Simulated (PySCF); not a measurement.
C3H6O2Si, SMILES C[C@H]1O[SiH2]C1=O. Heavy atoms are numbered as in [CH3:1][C@H:2]1[O:3][SiH2:4][C:5]1=[O:6]. Hydrogens are named by the atom that carries them.

Geometry: B3LYP-D3(BJ)/def2-SVP. The structure was generated by enumeration; whether it is a known compound was not checked.

Level of theory: PySCF with PBE0/pcSseg-1.

GIAO shieldings, no solvent; atoms alike by connectivity are averaged. δ = σ(ref) − σ: ¹³C against TMS (σ = 186.3 ppm); ¹⁷O against H2O (σ = 334.2 ppm); ²⁹Si against TMS (σ = 352.7 ppm); ¹H against TMS (σ = 31.56 ppm), references at their B3LYP-D3(BJ)/def2-TZVP geometries, non-relativistic.

```json
[
 {"nucleus": "¹³C", "atoms": "C5", "count": "1", "δ (ppm)": "246.3"},
 {"nucleus": "¹³C", "atoms": "C2 (CH)", "count": "1", "δ (ppm)": "110.9"},
 {"nucleus": "¹³C", "atoms": "C1 (CH3)", "count": "1", "δ (ppm)": "21.8"},
 {"nucleus": "¹⁷O", "atoms": "O6", "count": "1", "δ (ppm)": "810.9"},
 {"nucleus": "¹⁷O", "atoms": "O3", "count": "1", "δ (ppm)": "64.2"},
 {"nucleus": "²⁹Si", "atoms": "Si4 (SiH2)", "count": "1", "δ (ppm)": "25.2"},
 {"nucleus": "¹H", "atoms": "H on Si4", "count": "2", "δ (ppm)": "6.29"},
 {"nucleus": "¹H", "atoms": "H on C2", "count": "1", "δ (ppm)": "5.38"},
 {"nucleus": "¹H", "atoms": "H on C1", "count": "3", "δ (ppm)": "1.67"}
]
```
